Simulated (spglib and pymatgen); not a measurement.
# Sm₃(Al₃Os)₄: a form to analyse

A powder of Sm$_{3}$(Al$_{3}$Os)$_{4}$ is hexagonal.

Simulated powder pattern, Co Kα, λ = 1.79026 Å (kinematic, ideal powder, no thermal factors, no anomalous dispersion; the 18 strongest lines at most, above 1 %, up to 2θ = 90°):

```tsv
2θ (°)	I/Imax (%)
17.22	11
21.49	9.8
27.09	36
29.20	20
34.84	100
42.39	11
42.62	10
42.79	22
43.79	24
47.86	54
52.25	19
53.03	16
60.55	20
66.87	29
73.55	8.2
74.66	16
80.64	20
89.27	7.0
```

Q: What lattice and cell parameters give these lines?

A: Centring P, a = b = 8.8272 Å, c = 9.6020 Å, α = β = 90.00°, γ = 120.00°. Lines: 17.22° (1 0 -1 1), 21.49° (0002), 27.09° (2 0 -2 0), 29.20° (2 0 -2 1), 34.84° (2 0 -2 2), 42.39° (2 1 -3 2), 42.62° (3 0 -3 1), 42.79° (2 0 -2 3), 43.79° (0004), 47.86° (2 2 -4 0), 52.25° (2 0 -2 4), 53.03° (2 2 -4 2), 60.55° (4 0 -4 2), 66.87° (2 2 -4 4), 73.55° (4 0 -4 4), 74.66° (2 0 -2 6), 80.64° (4 2 -6 2), 89.27° (6 0 -6 0). The structure behind the pattern has space group P6₃/mmc (No. 194); the lines alone need not fix it.

Coordinates from mp-1208935 of the Materials Project (computed, not measured). (spglib and pymatgen; tolerance 0.01 Å.)
